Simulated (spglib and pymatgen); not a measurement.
```cif
data_Ge4Ni4Sr2
_chemical_formula_sum 'Sr2 Ni4 Ge4'
_space_group_name_H-M_alt 'I4/mmm'
_space_group_IT_number 139
_space_group_name_Hall '-I 4 2'
_cell_length_a 4.15522
_cell_length_b 4.15522
_cell_length_c 10.32841
_cell_angle_alpha 90.000
_cell_angle_beta 90.000
_cell_angle_gamma 90.000
loop_
_atom_site_label
_atom_site_type_symbol
_atom_site_symmetry_multiplicity
_atom_site_Wyckoff_symbol
_atom_site_fract_x
_atom_site_fract_y
_atom_site_fract_z
_atom_site_occupancy
Sr1 Sr 2 a 0.00000 0.00000 0.00000 1
Ni1 Ni 4 d 0.00000 0.50000 0.25000 1
Ge1 Ge 4 e 0.00000 0.00000 0.35700 1
```

### Question
Decompose the zone-centre vibrations into irreducible representations and say which are IR or Raman active.

### Answer
Point group 4/mmm, 5 atoms in the primitive cell, 15 modes. Γ = A1g + B1g + 2Eg + 3A2u + 3Eu. Acoustic: A2u + Eu. IR active: 2A2u + 2Eu. Raman active: A1g + B1g + 2Eg. Silent: none. (Labels as in phonopy's character tables, standard setting.)

Structure: Materials Project mp-3207, relaxed with DFT. Analysis: spglib and pymatgen, 0.01 Å.
